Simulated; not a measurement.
Consider S vacancy in Rb2Zn3S4 (Ibam), charge state +2. All values below come from PBE, PAW (plane waves to 420 eV).

The input:

Input for a build of the program from before 0.2:
```yaml
crystal:
  lattice:
    - [11.65492906, 0.0, 0.0]
    - [0.0, 11.24524909, 0.0]
    - [0.0, 0.0, 13.69249246]
  atoms:
    - { symbol: Rb, position: [0.1326336, 0.618697, 0.0027685] }
    - { symbol: Rb, position: [0.6345588, 0.6202822, 0.0033411] }
    - { symbol: Rb, position: [0.3655437, 0.3810385, 0.0044908] }
    - { symbol: Rb, position: [0.8671434, 0.3811853, 0.0037702] }
    - { symbol: Rb, position: [0.3836708, 0.8800851, 0.0028047] }
    - { symbol: Rb, position: [0.8837349, 0.8804667, 0.0028443] }
    - { symbol: Rb, position: [0.115696, 0.1184175, 0.0034779] }
    - { symbol: Rb, position: [0.6171999, 0.117403, 0.0039631] }
    - { symbol: Zn, position: [0.0000315, 0.499726, 0.2502162] }
    - { symbol: Zn, position: [0.5000037, 0.4997366, 0.2513218] }
    - { symbol: Zn, position: [-0.0010093, 0.5005843, 0.7496648] }
    - { symbol: Zn, position: [0.513218, 0.50996, 0.7592683] }
    - { symbol: Zn, position: [0.2505193, 0.7236668, 0.2501443] }
    - { symbol: Zn, position: [0.7496808, 0.7231696, 0.251376] }
    - { symbol: Zn, position: [0.2526839, 0.2727211, 0.7559654] }
    - { symbol: Zn, position: [0.7508388, 0.276596, 0.7489809] }
    - { symbol: Zn, position: [0.2501609, 0.2763452, 0.2511137] }
    - { symbol: Zn, position: [0.7497201, 0.276773, 0.2504431] }
    - { symbol: Zn, position: [0.2489334, 0.7238627, 0.7478389] }
    - { symbol: Zn, position: [0.749823, 0.7247951, 0.7505908] }
    - { symbol: S, position: [0.8885414, 0.3680131, 0.6509148] }
    - { symbol: S, position: [0.1127085, 0.6308212, 0.3480332] }
    - { symbol: S, position: [0.6105287, 0.6310604, 0.3492871] }
    - { symbol: S, position: [0.1102963, 0.6316783, 0.6510498] }
    - { symbol: S, position: [0.6117686, 0.6287345, 0.6516415] }
    - { symbol: S, position: [0.3887711, 0.3677658, 0.3501759] }
    - { symbol: S, position: [0.8888241, 0.3672462, 0.3481622] }
    - { symbol: S, position: [0.3863765, 0.6293251, 0.8460914] }
    - { symbol: S, position: [0.8874402, 0.6310189, 0.8472626] }
    - { symbol: S, position: [0.1120561, 0.367591, 0.1536195] }
    - { symbol: S, position: [0.610459, 0.3679906, 0.1534328] }
    - { symbol: S, position: [0.1117947, 0.3680189, 0.8473764] }
    - { symbol: S, position: [0.6069688, 0.3667501, 0.8446714] }
    - { symbol: S, position: [0.3894077, 0.6308093, 0.1534457] }
    - { symbol: S, position: [0.8881316, 0.6312869, 0.1538885] }
    - { symbol: Rb, position: [0.383552, 0.1140562, 0.4947336] }
    - { symbol: Rb, position: [0.883766, 0.1170914, 0.4972927] }
    - { symbol: Rb, position: [0.1131026, 0.8805355, 0.4974422] }
    - { symbol: Rb, position: [0.6181207, 0.8806416, 0.4979574] }
    - { symbol: Rb, position: [0.127152, 0.38169, 0.4950112] }
    - { symbol: Rb, position: [0.6391172, 0.3811457, 0.4946985] }
    - { symbol: Rb, position: [0.3649149, 0.623997, 0.494763] }
    - { symbol: Rb, position: [0.8669281, 0.6210435, 0.4976934] }
    - { symbol: Zn, position: [0.2481817, -0.0021555, 0.7478924] }
    - { symbol: Zn, position: [0.7505554, -0.0003032, 0.7499797] }
    - { symbol: Zn, position: [0.2497499, -0.0000898, 0.2505795] }
    - { symbol: Zn, position: [0.75013, -0.0002698, 0.2510574] }
    - { symbol: Zn, position: [-0.0000697, 0.2239434, 0.7493511] }
    - { symbol: Zn, position: [0.5052896, 0.2132815, 0.7498729] }
    - { symbol: Zn, position: [0.0005501, 0.7760822, 0.2507253] }
    - { symbol: Zn, position: [0.5001683, 0.776359, 0.2509834] }
    - { symbol: Zn, position: [-0.0006057, 0.7759664, 0.7501789] }
    - { symbol: Zn, position: [0.4991379, 0.7774927, 0.7494922] }
    - { symbol: Zn, position: [0.0005877, 0.222301, 0.2508876] }
    - { symbol: Zn, position: [0.4998987, 0.2229354, 0.2509454] }
    - { symbol: S, position: [0.1389846, 0.8679622, 0.1535852] }
    - { symbol: S, position: [0.6382881, 0.8681298, 0.153804] }
    - { symbol: S, position: [0.3627856, 0.1326695, 0.8460857] }
    - { symbol: S, position: [0.8601393, 0.1335925, 0.8466961] }
    - { symbol: S, position: [0.3617322, 0.1321181, 0.1533841] }
    - { symbol: S, position: [0.8612262, 0.1321928, 0.1536567] }
    - { symbol: S, position: [0.1392058, 0.8689823, 0.8463854] }
    - { symbol: S, position: [0.6363146, 0.8687586, 0.8464817] }
    - { symbol: S, position: [0.1392794, 0.1319469, 0.3492687] }
    - { symbol: S, position: [0.6381597, 0.1324211, 0.3491968] }
    - { symbol: S, position: [0.3617827, 0.8681103, 0.6505424] }
    - { symbol: S, position: [0.8611294, 0.868795, 0.6528447] }
    - { symbol: S, position: [0.3614884, 0.8684698, 0.3484624] }
    - { symbol: S, position: [0.8613948, 0.86764, 0.3477133] }
    - { symbol: S, position: [0.1409934, 0.1346102, 0.6512608] }
    - { symbol: S, position: [0.6341431, 0.1334949, 0.6514251] }
  symmetry: { detect: false }
basis:
  ecutwfc: 420
  ecutrho_ratio: 4
  xc_grid: 2
kpoints:
  mp_grid: { grid: [1, 1, 1] }
hamiltonian:
  xc: pbe
  dispersion: none
  pseudopotentials: { kind: paw }
total_charge: 2
scf:
  occupations: { method: fermi_dirac, width: 0.01 }
  n_bands: 331
  lower_state_search: "off"
relax:
  f_tol: 0.025
  max_steps: 70
  adjacent_minimum: "off"
  escape_saddle: false
output:
  forces: true
```

What the program printed (shortened: later set-up and iteration lines, positions, band rows cut):

```
Relaxation: its limit of steps is 70 (relax.max_steps)
WARN dft: RAYON_NUM_THREADS=4 ignored (pool sized by the plan → 4); use --threads N
Pseudopotentials: kind: paw
Pseudopotential: Rb, paw, valence charge 9
Pseudopotential: Zn, paw, valence charge 12
Pseudopotential: S, paw, valence charge 6
Functional definition: PBE
Crystal: 71 atoms, lattice volume = 1794.573 Å³
Basis set: ecut = 420 eV, 35067 PW (Γ), exchange–correlation on 160×160×192 points (8 copies of the dense FFT grid, shifted against one another)
Bands: 331, of which v1, the nominal top of the filled ones, is band 308 counted from 1 (307 counted from 0)
Symmetry: 1 space group operations
k-points: 1
Initial density: superposition of atomic densities (neutral atoms scaled as one to the charged cell's electrons …
Initial wavefunctions: pseudopotential atomic-orbital guess
Eigensolver: davidson (1 slots, one band per worker (no LLC map))
Functional: x = pbe(κ = 0.804, μ = 0.2195149727645171), c = pbe(β = 0.06672455060314922)
SCF iter   1: F=—  HF=-159976.834658 eV  |F-HF|=—  |Δ(HF+E_count)|=         —  Δρ=1.07e-2  dr2=2.94e0  ethr=1.77e-3  ⟨swp⟩=6.0  Hψ=1481  notcnv=0  defer=4
all-band conjugate gradients solve this SCF's bands
preconditioner: auto → Resta (q_TF=auto, 2.283 Å⁻¹)
SCF iter   2: F=—  HF=-159976.125902 eV  |F-HF|=—  |Δ(HF+E_count)|=   7.09e-1  Δρ=2.30e-3  dr2=5.39e-1  ethr=4.78e-4  ⟨swp⟩=2.0  Hψ=628  notcnv=0  defer=19
SCF iter   3: F=—  HF=-159975.965940 eV  |F-HF|=—  |Δ(HF+E_count)|=   1.60e-1  Δρ=2.11e-3  dr2=2.88e-1  ethr=8.76e-5  ⟨swp⟩=3.0  Hψ=533  notcnv=0  defer=19
SCF iter   4: F=—  HF=-159975.903778 eV  |F-HF|=—  |Δ(HF+E_count)|=   6.22e-2  Δρ=1.18e-3  dr2=4.61e-2  ethr=4.67e-5  ⟨swp⟩=3.0  Hψ=632  notcnv=0  defer=19
SCF iter   5: F=—  HF=-159975.903136 eV  |F-HF|=—  |Δ(HF+E_count)|=   6.42e-4  Δρ=3.34e-4  dr2=3.39e-3  ethr=7.48e-6  ⟨swp⟩=3.0  Hψ=581  notcnv=0  defer=19
SCF iter   6: F=—  HF=-159975.903981 eV  |F-HF|=—  |Δ(HF+E_count)|=   8.45e-4  Δρ=2.95e-4  dr2=1.29e-3  ethr=5.50e-7  ⟨swp⟩=2.0  Hψ=627  notcnv=0  defer=19
SCF iter   7: F=—  HF=-159975.904472 eV  |F-HF|=—  |Δ(HF+E_count)|=   4.91e-4  Δρ=1.89e-4  dr2=5.36e-4  ethr=2.10e-7  ⟨swp⟩=2.0  Hψ=608  notcnv=0  defer=19
SCF iter   8: F=—  HF=-159975.904581 eV  |F-HF|=—  |Δ(HF+E_count)|=   1.09e-4  Δρ=4.93e-5  dr2=7.05e-5  ethr=8.70e-8  ⟨swp⟩=4.0  Hψ=684  notcnv=0  defer=15
SCF iter   9: F=-159975.904698 eV  HF=-159975.904677 eV  |F-HF|=2.11e-5  |Δ(HF+E_count)|=   9.55e-5  Δρ=1.71e-5  dr2=1.23e-5  ethr=2.54e-9  ⟨swp⟩=4.0  Hψ=1241  notcnv=0
SCF 1 converged in 9 iterations: F = -159975.904698 eV  dr2 = 1.23e-5
relax step   1: F+E_penalty+E_count = -159975.90469809 eV  Δ(F+E_penalty+E_count) = +0.000e0 eV  max|allowed force component| = 1.095e0 eV/Å  Δτ_max = 0.0000 Å  (9 SCF iters, dr2 threshold 1.56e-5 eV, accepted)
density extrapolation: transplant  |δρ|_rms = 2.425e-2 e/Å³  SAD shift = 2.284e-1 e/Å³
SCF 2 converged in 6 iterations: F = -159976.520703 eV  dr2 = 3.86e-5
relax step   2: F+E_penalty+E_count = -159976.52070254 eV  Δ(F+E_penalty+E_count) = -6.160e-1 eV  max|allowed force component| = 5.832e-1 eV/Å  Δτ_max = 0.1966 Å  (6 SCF iters, dr2 threshold 7.49e-5 eV, accepted)
density extrapolation: transplant  |δρ|_rms = 2.421e-2 e/Å³  SAD shift = 2.297e-1 e/Å³
SCF 3 converged in 7 iterations: F = -159976.772492 eV  dr2 = 1.54e-5
relax step   3: F+E_penalty+E_count = -159976.77249169 eV  Δ(F+E_penalty+E_count) = -2.518e-1 eV  max|allowed force component| = 1.209e-1 eV/Å  Δτ_max = 0.1970 Å  (7 SCF iters, dr2 threshold 2.13e-5 eV, accepted)
density extrapolation: transplant  |δρ|_rms = 2.415e-2 e/Å³  SAD shift = 9.960e-2 e/Å³
SCF 4 converged in 8 iterations: F = -159976.796160 eV  dr2 = 5.89e-7
relax step   4: F+E_penalty+E_count = -159976.79615997 eV  Δ(F+E_penalty+E_count) = -2.367e-2 eV  max|allowed force component| = 5.580e-2 eV/Å  Δτ_max = 0.0917 Å  (8 SCF iters, dr2 threshold 9.14e-7 eV, accepted)
density extrapolation: transplant  |δρ|_rms = 2.415e-2 e/Å³  SAD shift = 1.727e-1 e/Å³
SCF 5 converged in 10 iterations: F = -159976.748035 eV  dr2 = 3.43e-8
relax step   5: F+E_penalty+E_count = -159976.74803481 eV  Δ(F+E_penalty+E_count) = +4.813e-2 eV  max|allowed force component| = 1.888e-1 eV/Å  Δτ_max = 0.1746 Å  (10 SCF iters, rejected (line search))
density extrapolation: transplant  |δρ|_rms = 2.416e-2 e/Å³  SAD shift = 1.301e-1 e/Å³
SCF 6 converged in 9 iterations: F = -159976.801390 eV  dr2 = 9.89e-8
relax step   6: F+E_penalty+E_count = -159976.80139010 eV  Δ(F+E_penalty+E_count) = -5.230e-3 eV  max|allowed force component| = 2.608e-2 eV/Å  Δτ_max = 0.0460 Å  (9 SCF iters, accepted)
density extrapolation: transplant  |δρ|_rms = 2.415e-2 e/Å³  SAD shift = 3.105e-2 e/Å³
SCF 7 converged in 7 iterations: F = -159976.801859 eV  dr2 = 5.80e-8
relax step   7: F+E_penalty+E_count = -159976.80185874 eV  Δ(F+E_penalty+E_count) = -4.686e-4 eV  max|allowed force component| = 2.756e-2 eV/Å  Δτ_max = 0.0186 Å  (7 SCF iters, accepted)
density extrapolation: transplant  |δρ|_rms = 2.415e-2 e/Å³  SAD shift = 1.416e-2 e/Å³
SCF 8 converged in 7 iterations: F = -159976.802779 eV  dr2 = 1.89e-8
relax step   8: F+E_penalty+E_count = -159976.80277945 eV  Δ(F+E_penalty+E_count) = -9.207e-4 eV  max|allowed force component| = 5.799e-3 eV/Å  Δτ_max = 0.0107 Å  (7 SCF iters, accepted)
SCF converged after 7 iterations
Free energy (F): -159976.802779 eV
Harris-Foulkes:  -159976.802779 eV  (|F-HF|=3.43e-9)
Internal energy: -159976.802779 eV  (E = F + TS)
E sigma→0 (E₀):  -159976.802779 eV
Fermi energy:    5.783450 eV
--- Per-component energies (eV) ---
  E_band       = -1374.211316
  E_kinetic    = 9526.503518
  E_local      = -68874.274314  (includes V_loc(G=0)·N_el)
  E_nonlocal   = 18398.760849
  E_hartree    = 28005.530788
  E_xc         = -8385.567393
  E_vxc        = -6139.257273  (∫ρ·V_xc dr)
  E_paw        = -104381.891064  (= ΣΔE_a)
  E_vpaw       = -10296.996405  (= ΣTr[D̂ρ^β])
  E_aug_tail   = -0.008625  (compensation charges beyond the density's cutoff)
  E_ewald      = -34265.856538
  E_smearing   = -0.000000  (= −TS)
  E_closure    = -0.000000  (closes the sum)
  E_deformation_potential = 22.885681  (in the stress; not in F)
  Σ components = -159976.802779   (vs F -159976.802779, Δ=0.00e0)
  [band-id]    e_kinetic+e_local+e_nonlocal+2·e_hartree+e_vxc+e_vpaw+e_augmentation_tail = -1374.210675   (vs E_band -1374.211316, Δ=6.42e-4)
--- Forces (eV/Å), atoms counted from 1 ---
  atom   1  Rb    -0.00093923     0.00040181    -0.00047560
  atom   2  Rb    -0.00172653    -0.00055853    -0.00272924
  atom   3  Rb     0.00219222    -0.00019465    -0.00152870
  atom   4  Rb     0.00003810     0.00249282    -0.00027726
  atom   5  Rb     0.00068634    -0.00132013    -0.00086000
  atom   6  Rb     0.00039421    -0.00019734    -0.00060464
  atom   7  Rb    -0.00014978    -0.00060933     0.00026386
  atom   8  Rb     0.00021949     0.00004201    -0.00252326
  atom   9  Zn    -0.00072642    -0.00097222     0.00176366
  atom  10  Zn    -0.00102277    -0.00023484     0.00052319
  atom  11  Zn     0.00058653    -0.00158295    -0.00218522
  atom  12  Zn     0.00127037    -0.00060460     0.00263451
  atom  13  Zn     0.00126817     0.00032047    -0.00091547
  atom  14  Zn    -0.00103658    -0.00126183     0.00132908
  atom  15  Zn     0.00283868    -0.00318497     0.00015889
  atom  16  Zn    -0.00030658    -0.00106537    -0.00272947
  atom  17  Zn     0.00183099    -0.00088238     0.00083567
  atom  18  Zn    -0.00178323     0.00055052     0.00165606
  atom  19  Zn     0.00256886     0.00105872    -0.00005531
  atom  20  Zn    -0.00151832     0.00036414    -0.00123257
  atom  21  S      0.00083732     0.00224874     0.00211633
  atom  22  S      0.00091921     0.00100166    -0.00066157
  atom  23  S      0.00148143     0.00087870    -0.00120692
  atom  24  S      0.00142080    -0.00050820    -0.00148983
  atom  25  S      0.00046579    -0.00072962     0.00141514
  atom  26  S      0.00080184    -0.00045998    -0.00320647
  atom  27  S     -0.00079461     0.00108761    -0.00152161
  atom  28  S      0.00135067     0.00101980    -0.00041293
  atom  29  S     -0.00254781     0.00012014     0.00158059
  atom  30  S     -0.00213680     0.00039812    -0.00037221
  atom  31  S     -0.00057602    -0.00122486     0.00088422
  atom  32  S     -0.00175427    -0.00071750     0.00094053
  atom  33  S     -0.00026265     0.00157250     0.00346431
  atom  34  S      0.00002490    -0.00088574     0.00005823
  atom  35  S      0.00087494     0.00062803    -0.00065188
  atom  36  Rb     0.00055938     0.00104598     0.00083155
  atom  37  Rb    -0.00112980     0.00102402    -0.00020030
  atom  38  Rb    -0.00079413     0.00097603    -0.00002691
  atom  39  Rb     0.00007902    -0.00016039    -0.00007897
  atom  40  Rb     0.00155710     0.00005782     0.00145015
  atom  41  Rb    -0.00079030    -0.00054975     0.00020581
  atom  42  Rb    -0.00032612    -0.00235290     0.00113100
  atom  43  Rb    -0.00151844    -0.00024690     0.00081524
  atom  44  Zn     0.00189255     0.00028878    -0.00015859
  atom  45  Zn    -0.00579869     0.00124461    -0.00445570
  atom  46  Zn    -0.00028652    -0.00032585     0.00101670
  atom  47  Zn    -0.00268212     0.00135008     0.00100478
  atom  48  Zn    -0.00187053     0.00046237    -0.00081978
  atom  49  Zn    -0.00001190    -0.00034462    -0.00385111
  atom  50  Zn     0.00018193    -0.00000379     0.00079021
  atom  51  Zn    -0.00166587     0.00026411     0.00051227
  atom  52  Zn    -0.00132738     0.00019394    -0.00020387
  atom  53  Zn     0.00086209     0.00001274    -0.00206486
  atom  54  Zn     0.00031691    -0.00094932     0.00067493
  atom  55  Zn    -0.00029791     0.00057449     0.00047223
  atom  56  S      0.00101773    -0.00092286    -0.00023601
  atom  57  S      0.00119372    -0.00021424     0.00132687
  atom  58  S     -0.00162957     0.00042907     0.00176537
  atom  59  S      0.00140941     0.00168199     0.00141459
  atom  60  S     -0.00077774     0.00076121     0.00048629
  atom  61  S      0.00191535     0.00193258    -0.00102288
  atom  62  S     -0.00066817     0.00125341     0.00098612
  atom  63  S      0.00148163    -0.00222330     0.00361268
  atom  64  S     -0.00034909    -0.00008451    -0.00165176
  atom  65  S      0.00128770    -0.00176864    -0.00165249
  atom  66  S      0.00018548    -0.00020679     0.00273606
  atom  67  S      0.00184973     0.00146777     0.00250115
  atom  68  S     -0.00100041     0.00079333    -0.00111004
  atom  69  S      0.00245260     0.00076715    -0.00078530
  atom  70  S     -0.00067611    -0.00007244    -0.00075592
  atom  71  S      0.00055916    -0.00313072     0.00138272
  max |Σ_I F_I| component: 2.63e-5 eV/Å
--- Band table ---
  band table: none
--- Relaxed structure (8 steps of the walk, 7 accepted, 0 SCFs on fresh bases) ---
  F+E_penalty+E_count = -159976.80277945 eV   max|allowed force component| = 5.799e-3 eV/Å
```
